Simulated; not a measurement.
## How a calculation on Tc3Sb (P1, 4 atoms in the cell) responds to its settings

```
CELL_PARAMETERS angstrom
      0.00000     3.44339     3.44339
      3.44339     0.00000     3.44339
      3.44339     3.44339     0.00000
ATOMIC_POSITIONS crystal
  Sb 0.00002 0.00443 0.99996
  Tc 0.50219 0.49492 0.49753
  Tc 0.25272 0.24914 0.24583
  Tc 0.74506 0.75151 0.75667
```

Base run A: PBEsol, harder PAW files (source: dft) made with PBE, self-consistent single point.

Its settings: basis.ecutwfc = 500 eV; kpoints.mp_grid.grid = 6 6 6; hamiltonian.xc = pbesol; hamiltonian.pseudopotentials = {kind: paw, source: dft}; scf.occupations.method = gaussian; scf.occupations.width = 0.272 eV.

The starting cell was generated: these elements placed on a structure prototype, without a prior relaxation; it need not be a known phase or ordering of this composition. Its atoms were displaced at random. Spin polarisation is off. In the base run, with a pressure of about -36 GPa the cell is away from its equilibrium volume at this level. The program's pressure includes its estimate of the finite-basis (Pulay) stress.

ΔF is the free energy per atom less that of run A. 

Run A gave: pressure (GPa) -36.31; largest force (eV/Å) 0.096; TS (meV/atom) 58.1; k-points 112; rough core time (s) 40.

Runs:
- B: kpoints.mp_grid.grid, scf.occupations.width = 4 4 4, 0.03 eV
- C: kpoints.mp_grid.grid, scf.occupations.width = 4 4 4, 0.1 eV
- D: kpoints.mp_grid.grid, scf.occupations.width = 4 4 4, 0.3 eV
- E: kpoints.mp_grid.grid, scf.occupations.width = 5 5 5, 0.03 eV
- F: kpoints.mp_grid.grid, scf.occupations.width = 5 5 5, 0.1 eV
- G: kpoints.mp_grid.grid, scf.occupations.width = 5 5 5, 0.3 eV
- H: kpoints.mp_grid.grid, scf.occupations.width = 6 6 6, 0.03 eV
- I: kpoints.mp_grid.grid, scf.occupations.width = 6 6 6, 0.1 eV
- J: kpoints.mp_grid.grid, scf.occupations.width = 6 6 6, 0.3 eV
- K: kpoints.mp_grid.grid, scf.occupations.width = 7 7 7, 0.03 eV
- L: kpoints.mp_grid.grid, scf.occupations.width = 7 7 7, 0.1 eV
- M: kpoints.mp_grid.grid, scf.occupations.width = 7 7 7, 0.3 eV

### Question
What does run M change against A?

### Answer
The free energy drops by 8.1 meV/atom, the pressure hardly changes (-36.31 to -36.29 GPa) and the largest force goes from 0.096 to 0.106 eV/Å.

### Question
What does run C change against A?

### Answer
The free energy rises by 36.7 meV/atom, the pressure goes from -36.31 to -36.43 GPa and the largest force goes from 0.096 to 0.150 eV/Å.

### Question
What does run K change against A?

### Answer
The free energy rises by 21.8 meV/atom, the pressure goes from -36.31 to -36.73 GPa and the largest force goes from 0.096 to 0.114 eV/Å.

```
run  ΔF (meV/atom)  pressure (GPa)  largest force (eV/Å)  TS (meV/atom)  k-points  rough core time (s)
---  -------------  --------------  --------------------  -------------  --------  -------------------
A             0.00          -36.31                 0.096           58.1       112                   40
B             42.7          -36.55                 0.144            1.7        36                   20
C             36.7          -36.43                 0.150           11.6        36                   20
D              2.5          -36.25                 0.116           71.2        36                   10
E             27.1          -36.82                 0.111            1.3        63                   30
F             21.6          -36.82                 0.122            9.7        63                   30
G             -9.3          -36.44                 0.108           67.1        63                   30
H             28.9          -36.66                 0.112            0.7       112                   50
I             25.4          -36.60                 0.107            8.1       112                   40
J             -6.3          -36.24                 0.093           70.7       112                   40
K             21.8          -36.73                 0.114            0.4       172                   60
L             19.6          -36.69                 0.121            5.2       172                   70
M             -8.1          -36.29                 0.106           67.4       172                   80
```

Keys are those of the program.
